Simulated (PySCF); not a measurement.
Computed with PBE-D3(BJ)/def2-TZVPD // CAM-B3LYP-D3(BJ)/def2-TZVPD run with PySCF. All species are isolated molecules in the gas phase. One relaxed conformer stands for a flexible species; it need not be the lowest. 

Reference species (SMILES): `CC(C)[SiH2][O-]` (C–C–Si–O torsion 62°) (charge -1, multiplicity 1).

```yaml
HOMO: -0.10 eV
```

Changed species: `[O-][SiH2]Cl` (X = chloro, proton removed; the reference has X = isopropyl, proton removed).

Task: Predict the effect on the HOMO.

Result: the HOMO decreases by 0.53 eV, to -0.63 eV.
